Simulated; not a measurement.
# SiO2 (Ima2): excitons against the k mesh

Wanted: binding energy of SiO2 (Ima2) against mesh, time and matrix size.

Calculated with an electronic-structure code; Bethe-Salpeter equation with static RPA screening on LDA, plane waves, PAW; PAW set soft_1.

Most raw output is cut from this account.

### Step 1. Starting point

Symmetry: Ima2, No. 46, orthorhombic system. The conventional cell has a = 10.217 Å, b = 7.958 Å, c = 4.957 Å, α = 90.00°, β = 90.00°, γ = 90.00°. Nearest to Si lie 4 O at 1.61 to 1.62 Å. O has 2 Si at 1.62 Å nearest. Nearest to O lie 2 Si at 1.62 Å. O has 2 Si at 1.61 Å nearest. Farther neighbours and most contacts between anions are not listed.

The cell and positions come from the Crystallography Open Database and are kept as given unless a step says otherwise.

The rigid shift of the empty bands comes from a G0W0 run on this crystal that is not shown here.

### Step 2. 2×2×2 mesh, bands v18 to c8, scissors 3.295 eV, screening to 150 eV, broadening 0.15 eV

Optical absorption needs the electron-hole interaction, solved here in a basis of vertical transitions on the mesh. The screening is rebuilt for this mesh, statically, with 327 empty bands and 150 eV, which need not match the G0W0 run that gave the shift.

input.yaml reads:

```yaml
crystal:
  lattice:
    - [-5.1085, 3.97895, 2.47825]
    - [5.1085, -3.97895, 2.47825]
    - [5.1085, 3.97895, -2.47825]
  atoms:
    - { symbol: Si, position: [0.8566, 0.60183, 0.45843] }
    - { symbol: Si, position: [0.1434, 0.39817, 0.54157] }
    - { symbol: Si, position: [0.8566, 0.89817, 0.75477] }
    - { symbol: Si, position: [0.1434, 0.10183, 0.24523] }
    - { symbol: O, position: [0.87536, 0.7641, 0.26992] }
    - { symbol: O, position: [0.49418, 0.60544, 0.73008] }
    - { symbol: O, position: [0.87536, 0.10544, 0.61126] }
    - { symbol: O, position: [0.49418, 0.2641, 0.38874] }
    - { symbol: O, position: [0.9661, 0.79157, 0.67453] }
    - { symbol: O, position: [0.11704, 0.29157, 0.32547] }
    - { symbol: O, position: [0.09431, 0.59431, 0.5] }
    - { symbol: O, position: [0.09431, 0.09431, 0.0] }
kpoints:
  mp_grid: { grid: [2, 2, 2] }
hamiltonian:
  xc: lda
  pseudopotentials: { kind: paw, paw: { folder: soft_1 }, xc_functional: pbe }
scf:
  occupations: { method: fixed }
gw:
  n_empty_bands: 327
  ecut_chi: 150
  qp_bands: [v1, c1]
  qp_kpoints: []
  bse:
    transition_bands: [v18, c8]
    qp_source: scissors
    spin: singlet
    broadening: 0.15
    e_max: 15
    de: 0.1
    n_excitons: 12
    scissors: 3.295
```

Started as:

```console
$ dft run input.yaml --threads 3 --pin off --max-ram 92160MiB --backend cuda --events-out ev --progress --plain --runs-dir out --devices 1 --max-vram 13GiB
```

Run time: 9.8 s. Hardware: 1 × NVIDIA H100 80GB HBM3 (shared by 6 runs) with 3 threads of AMD EPYC 7R13 (Zen 3), shared host; peak memory 1.4 GiB; 12 s of CPU time.

This step gave:

* RPA ε∞ on this mesh (eigenvalues): 1.966, 2.027, 2.077
* lowest singlet exciton: 7.391 eV
* binding of the lowest state below the direct gap: 1.815 eV
* first strong exciton (over a fiftieth of the strongest listed): 8.320 eV
* direct gap of the transition levels: 9.206 eV
* transitions in the window: 1152

The binding is 1.1 times the screened Coulomb term of one mesh cell (1.72 eV), so it is not shown settled.

The lowest singlet stands at 7.391 eV, 1.815 eV under the least direct gap on its mesh.

The ε₂ has structure finer than the step of the table below, so its rows give means over 0.5 eV, whole bins alone (the curve runs from 0 to 15 eV). Peaks (eV: height): BSE xx 9.00: 3.50, 10.10: 3.15; BSE yy 9.00: 3.43, 10.10: 3.42, 12.50: 1.14; BSE zz 8.70: 4.34, 10.00: 3.03, 11.90: 1.41; no interaction, no local fields xx 12.80: 3.75; no interaction, no local fields yy 10.70: 0.805, 13.00: 2.74, 14.10: 1.80.

Lorentzian half-width 0.15 eV; transition window only. Limits: finite bands, cutoff and mesh; coarse k mesh; exciton not shown settled in the k mesh. The ε₂ by photon energy; means over each step:

| photon energy (eV) | BSE xx | BSE yy | BSE zz | no interaction, no local fields xx | no interaction, no local fields yy | no interaction, no local fields zz |
| --- | --- | --- | --- | --- | --- | --- |
| 0.5 | 6.9e-4 | 6.0e-4 | 7.6e-4 | 3.3e-4 | 3.1e-4 | 3.5e-4 |
| 1.0 | 0.00140 | 0.00122 | 0.00154 | 6.6e-4 | 6.3e-4 | 7.1e-4 |
| 1.5 | 0.00215 | 0.00187 | 0.00237 | 0.00100 | 9.7e-4 | 0.00108 |
| 2.0 | 0.00298 | 0.00258 | 0.00329 | 0.00137 | 0.00132 | 0.00148 |
| 2.5 | 0.00391 | 0.00339 | 0.00433 | 0.00176 | 0.00169 | 0.00190 |
| 3.0 | 0.00500 | 0.00432 | 0.00555 | 0.00219 | 0.00210 | 0.00236 |
| 3.5 | 0.00631 | 0.00543 | 0.00703 | 0.00266 | 0.00256 | 0.00288 |
| 4.0 | 0.00793 | 0.00679 | 0.00888 | 0.00320 | 0.00307 | 0.00347 |
| 4.5 | 0.0100 | 0.00851 | 0.0113 | 0.00381 | 0.00367 | 0.00414 |
| 5.0 | 0.0128 | 0.0108 | 0.0145 | 0.00454 | 0.00436 | 0.00494 |
| 5.5 | 0.0166 | 0.0139 | 0.0191 | 0.00540 | 0.00519 | 0.00590 |
| 6.0 | 0.0224 | 0.0186 | 0.0261 | 0.00645 | 0.00620 | 0.00708 |
| 6.5 | 0.0319 | 0.0262 | 0.0378 | 0.00776 | 0.00746 | 0.00856 |
| 7.0 | 0.0505 | 0.0459 | 0.0604 | 0.00945 | 0.00909 | 0.0105 |
| 7.5 | 0.109 | 0.0882 | 0.122 | 0.0117 | 0.0113 | 0.0131 |
| 8.0 | 0.341 | 0.134 | 0.369 | 0.0148 | 0.0143 | 0.0167 |
| 8.5 | 0.839 | 0.489 | 2.28 | 0.0196 | 0.0192 | 0.0223 |
| 9.0 | 2.37 | 2.22 | 1.86 | 0.0280 | 0.0331 | 0.0320 |
| 9.5 | 1.18 | 0.781 | 1.05 | 0.0463 | 0.0441 | 0.0537 |
| 10.0 | 2.48 | 2.29 | 2.26 | 0.137 | 0.0825 | 0.136 |
| 10.5 | 1.48 | 1.40 | 1.15 | 0.324 | 0.378 | 0.657 |
| 11.0 | 0.952 | 0.830 | 0.977 | 0.504 | 0.455 | 0.494 |
| 11.5 | 0.760 | 0.771 | 0.988 | 0.732 | 0.627 | 1.01 |
| 12.0 | 0.723 | 0.995 | 1.25 | 0.903 | 1.08 | 1.46 |
| 12.5 | 0.966 | 1.05 | 0.909 | 2.12 | 1.96 | 1.79 |
| 13.0 | 0.774 | 0.733 | 0.790 | 2.80 | 2.37 | 1.80 |
| 13.5 | 0.462 | 0.609 | 0.517 | 1.69 | 1.49 | 1.79 |
| 14.0 | 0.534 | 0.562 | 0.331 | 1.17 | 1.57 | 1.72 |
| 14.5 | 0.382 | 0.469 | 0.246 | 1.19 | 1.25 | 1.47 |

### Step 3. 4×4×4 mesh, bands v17 to c8, scissors 3.295 eV, screening to 150 eV, broadening 0.15 eV

Edit input.yaml of step 2 so:

```diff
@@ -19,3 +19,3 @@
 kpoints:
-  mp_grid: { grid: [2, 2, 2] }
+  mp_grid: { grid: [4, 4, 4] }
 hamiltonian:
@@ -31,5 +31,5 @@
   bse:
-    transition_bands: [v18, c8]
+    transition_bands: [v17, c8]
     qp_source: scissors
-    spin: singlet
+    spin: both
     broadening: 0.15
```

Run time: 69 s. Hardware: 1 × NVIDIA H100 80GB HBM3 (shared by 6 runs) with 3 threads; peak memory 3.1 GiB.

Numbers from this step:

```
RPA ε∞ on this mesh (eigenvalues)                              : 1.965, 2.024, 2.060
lowest singlet exciton                                         : 7.664 eV
binding of the lowest state below the direct gap               : 1.542 eV
first strong exciton (over a fiftieth of the strongest listed) : 7.664 eV
direct gap of the transition levels                            : 9.207 eV
transitions in the window                                      : 8736
lowest triplet exciton                                         : 7.428 eV
triplet binding                                                : 1.779 eV
```

The binding is 1.8 times the screened Coulomb term of one mesh cell (0.86 eV), so it is not shown settled.

The lowest singlet stands at 7.664 eV, 1.542 eV under the least direct gap on its mesh; the first exciton run gave 7.391 eV and 1.815 eV.

### Step 4. 6×6×6 mesh, bands v8 to c8, scissors 3.295 eV, screening to 150 eV, broadening 0.15 eV

The wider an exciton spreads, the denser the mesh its binding needs; here is another one.

Edit input.yaml of step 3 so:

```diff
@@ -19,3 +19,3 @@
 kpoints:
-  mp_grid: { grid: [4, 4, 4] }
+  mp_grid: { grid: [6, 6, 6] }
 hamiltonian:
@@ -31,5 +31,5 @@
   bse:
-    transition_bands: [v17, c8]
+    transition_bands: [v8, c8]
     qp_source: scissors
-    spin: both
+    spin: singlet
     broadening: 0.15
```

Wall time 3.4 min (1 × NVIDIA H100 80GB HBM3 (shared by 6 runs) with 3 threads); peak memory 6.7 GiB.

Numbers from this step:

```
RPA ε∞ on this mesh (eigenvalues)                              : 1.965, 2.024, 2.060
lowest singlet exciton                                         : 7.708 eV
binding of the lowest state below the direct gap               : 1.499 eV
first strong exciton (over a fiftieth of the strongest listed) : 7.708 eV
direct gap of the transition levels                            : 9.207 eV
transitions in the window                                      : 13824
```

The lowest singlet stands at 7.708 eV, 1.499 eV under the least direct gap on its mesh; the first exciton run gave 7.391 eV and 1.815 eV.

Lorentzian half-width 0.15 eV; transition window only. Limits: finite bands, cutoff and mesh. ε₂ against photon energy; read off at these points:

| photon energy (eV) | BSE xx | BSE yy | BSE zz | no interaction, no local fields xx | no interaction, no local fields yy | no interaction, no local fields zz |
| --- | --- | --- | --- | --- | --- | --- |
| 0.00 | 0 | 0 | 0 | 0 | 0 | 0 |
| 0.50 | 3.9e-4 | 3.2e-4 | 3.5e-4 | 2.1e-4 | 1.9e-4 | 2.0e-4 |
| 1.00 | 7.9e-4 | 6.5e-4 | 7.1e-4 | 4.2e-4 | 3.8e-4 | 4.0e-4 |
| 1.50 | 0.00121 | 9.9e-4 | 0.00109 | 6.4e-4 | 5.8e-4 | 6.0e-4 |
| 2.00 | 0.00167 | 0.00137 | 0.00150 | 8.7e-4 | 8.0e-4 | 8.2e-4 |
| 2.50 | 0.00218 | 0.00179 | 0.00197 | 0.00112 | 0.00102 | 0.00106 |
| 3.00 | 0.00278 | 0.00226 | 0.00249 | 0.00139 | 0.00127 | 0.00132 |
| 3.50 | 0.00348 | 0.00282 | 0.00311 | 0.00170 | 0.00155 | 0.00160 |
| 4.00 | 0.00434 | 0.00349 | 0.00386 | 0.00204 | 0.00187 | 0.00193 |
| 4.50 | 0.00541 | 0.00432 | 0.00479 | 0.00244 | 0.00223 | 0.00230 |
| 5.00 | 0.00680 | 0.00537 | 0.00597 | 0.00291 | 0.00266 | 0.00274 |
| 5.50 | 0.00868 | 0.00676 | 0.00754 | 0.00346 | 0.00317 | 0.00327 |
| 6.00 | 0.0113 | 0.00867 | 0.00969 | 0.00414 | 0.00379 | 0.00391 |
| 6.50 | 0.0154 | 0.0115 | 0.0128 | 0.00499 | 0.00456 | 0.00470 |
| 7.00 | 0.0223 | 0.0166 | 0.0177 | 0.00607 | 0.00555 | 0.00572 |
| 7.50 | 0.0379 | 0.0375 | 0.0264 | 0.00749 | 0.00686 | 0.00705 |
| 8.00 | 0.140 | 0.0411 | 0.0484 | 0.00944 | 0.00866 | 0.00888 |
| 8.50 | 0.272 | 0.0553 | 0.126 | 0.0122 | 0.0113 | 0.0115 |
| 9.00 | 0.415 | 0.125 | 0.270 | 0.0166 | 0.0162 | 0.0157 |
| 9.50 | 0.703 | 0.503 | 1.01 | 0.0250 | 0.0308 | 0.0239 |
| 9.80 | 1.43 | 1.19 | 1.63 | 0.0351 | 0.0405 | 0.0338 |
| 10.00 | 2.43 | 1.63 | 1.60 | 0.0466 | 0.0485 | 0.0437 |
| 10.20 | 2.71 | 1.98 | 1.52 | 0.0706 | 0.0651 | 0.0615 |
| 10.40 | 2.23 | 2.05 | 1.39 | 0.109 | 0.0869 | 0.0969 |
| 10.50 | 2.02 | 1.96 | 1.41 | 0.129 | 0.106 | 0.123 |
| 11.00 | 0.866 | 1.21 | 1.28 | 0.274 | 0.222 | 0.289 |
| 11.50 | 0.628 | 0.618 | 0.877 | 0.539 | 0.445 | 0.460 |
| 12.00 | 0.462 | 0.551 | 0.644 | 0.809 | 0.825 | 0.771 |
| 12.50 | 0.360 | 0.469 | 0.445 | 1.79 | 1.51 | 1.44 |
| 12.90 | 0.271 | 0.361 | 0.323 | 2.35 | 1.84 | 1.65 |
| 13.00 | 0.253 | 0.335 | 0.292 | 2.24 | 1.90 | 1.73 |
| 13.50 | 0.174 | 0.171 | 0.183 | 1.42 | 1.50 | 1.61 |
| 14.00 | 0.0798 | 0.0827 | 0.104 | 0.848 | 0.966 | 1.29 |
| 14.50 | 0.0352 | 0.0334 | 0.0424 | 0.522 | 0.414 | 0.569 |
| 15.00 | 0.0161 | 0.0164 | 0.0180 | 0.159 | 0.128 | 0.180 |

### Step 5. Side by side

Times are wall times on 1 × NVIDIA H100 80GB HBM3 (shared by 6 runs) with 3 threads of AMD EPYC 7R13 (Zen 3), shared host, good to a factor of about two.

| mesh | window | start | shift (eV) | cutoff (eV) | matrix size | direct gap (eV) | lowest singlet (eV) | binding (eV) | mesh cell's term (eV) | time |
| --- | --- | --- | --- | --- | --- | --- | --- | --- | --- | --- |
| 2×2×2 | v18–c8 | LDA | 3.295 | 150 | 1152 | 9.206 | 7.391 | 1.815 | 1.723 | 9.8 s |
| 4×4×4 | v17–c8 | LDA | 3.295 | 150 | 8736 | 9.207 | 7.664 | 1.542 | 0.864 | 69 s |
| 6×6×6 | v8–c8 | LDA | 3.295 | 150 | 13824 | 9.207 | 7.708 | 1.499 | 0.576 | 3.4 min |

### Step 6. Results

```yaml
2x2x2: lowest singlet 7.391 eV, binding 1.815 eV
4x4x4: lowest singlet 7.664 eV, binding 1.542 eV
6x6x6: lowest singlet 7.708 eV, binding 1.499 eV
```

In words: From 2×2×2 to 6×6×6 the binding goes from 1.815 eV to 1.499 eV, for 20 times the time. The last step moves it by −0.043 eV, so it is near its limit in k for this window of bands, which a wider one would raise. The band window was narrowed on the denser meshes to hold the matrix down, which also moves the result a little. The window of bands is narrow; wider windows bind more. These are zero-momentum states under the direct gap; where the gap is indirect they can lie above it.

[Paths, hosts, dates, memory and timing lines, banners, echoed tables and standing remarks are left out of the program output.]

[Logs are printed without paths, hosts, clocks, repeated set-up lines and the standing remarks that a program may print on its own settings, such as how far it seeks lower states.]

[Runs of the session that timed out or met a known fault of the program may be left out.]

[Cells called generated may have been cut or substituted from an entry of the Crystallography Open Database or the Materials Project.]

[Hosts, paths, dates, database ids (printed as entryN), source tags and the programs' standing remarks are cut or masked in the printed files.]
